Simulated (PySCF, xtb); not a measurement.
BHN, SMILES [B]=N (connectivity only; charge and spin as stated), charge +1, multiplicity 1.

Harmonic wavenumbers (cm⁻¹) from GFN2-xTB run with xtb at its own minimum, in rising order: 492, 492, 2154, 3237.

### Question
What does ωB97X-D3(BJ)/def2-TZVPD (PySCF) give at its own minimum? (An estimate is asked for; the answer gives what the named calculation found.)

### Answer
615, 615, 2115, 3689. Paired by order, the mean absolute difference is 184 cm⁻¹ and the zero-point energies are 9.1 and 10.1 kcal/mol.
